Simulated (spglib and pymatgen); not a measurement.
## Na$_{3}$VP$_{2}$O$_{9}$ structure problem

Consider the following.

```cif
data_Na6O18P4V2
_chemical_formula_sum 'Na6 V2 P4 O18'
_space_group_name_H-M_alt 'P 1'
_space_group_IT_number 1
_cell_length_a 6.31857
_cell_length_b 6.47005
_cell_length_c 9.76675
_cell_angle_alpha 90.000
_cell_angle_beta 108.629
_cell_angle_gamma 90.000
loop_
_space_group_symop_operation_xyz
  'x, y, z'
loop_
_atom_site_label
_atom_site_type_symbol
_atom_site_fract_x
_atom_site_fract_y
_atom_site_fract_z
_atom_site_occupancy
Na1 Na 0.77660 0.49240 0.17510 1
Na2 Na 0.22340 0.50760 0.82490 1
Na3 Na 0.22340 0.99240 0.82490 1
Na4 Na 0.77660 0.00760 0.17510 1
Na5 Na 0.26850 0.75000 0.18020 1
Na6 Na 0.73150 0.25000 0.81980 1
V1 V 0.78790 0.75000 0.57820 1
V2 V 0.21210 0.25000 0.42180 1
P1 P 0.24350 0.75000 0.49980 1
P2 P 0.75650 0.25000 0.50020 1
P3 P 0.73970 0.75000 0.90300 1
P4 P 0.26030 0.25000 0.09700 1
O1 O 0.12090 0.75000 0.61460 1
O2 O 0.87910 0.25000 0.38540 1
O3 O 0.81470 0.44160 0.60070 1
O4 O 0.18530 0.55840 0.39930 1
O5 O 0.18530 0.94160 0.39930 1
O6 O 0.81470 0.05840 0.60070 1
O7 O 0.27780 0.25000 0.60010 1
O8 O 0.72220 0.75000 0.39990 1
O9 O 0.50380 0.25000 0.41340 1
O10 O 0.49620 0.75000 0.58660 1
O11 O 0.10950 0.25000 0.20510 1
O12 O 0.89050 0.75000 0.79490 1
O13 O 0.09690 0.25000 0.94030 1
O14 O 0.90310 0.75000 0.05970 1
O15 O 0.40090 0.44870 0.12470 1
O16 O 0.59910 0.55130 0.87530 1
O17 O 0.59910 0.94870 0.87530 1
O18 O 0.40090 0.05130 0.12470 1
```

Q: What is the symmetry of this crystal? Give space group, standard cell and sites.

A: Monoclinic, point group 2/m, Pearson symbol mP30; the primitive cell holds 30 atoms. Sites, in one of the equivalent choices of origin:

Space group P2₁/m (No. 11); a = 6.319 Å, b = 6.470 Å, c = 9.767 Å, α = 90.00°, β = 108.63°, γ = 90.00°

```csv
atom,site,symmetry,x,y,z
Na,4f,1,0.7766,0.0076,0.1751
Na,2e,m,0.2685,0.7500,0.1802
V,2e,m,0.2121,0.2500,0.4218
P,2e,m,0.2435,0.7500,0.4998
P,2e,m,0.2603,0.2500,0.0970
O,2e,m,0.1209,0.7500,0.6146
O,4f,1,0.1853,0.5584,0.3993
O,2e,m,0.2778,0.2500,0.6001
O,2e,m,0.5038,0.2500,0.4134
O,2e,m,0.1095,0.2500,0.2051
O,2e,m,0.0969,0.2500,0.9403
O,4f,1,0.4009,0.0513,0.1247
```

Structure: Materials Project mp-863292, relaxed with DFT. Worked out with spglib and pymatgen to 0.01 Å.
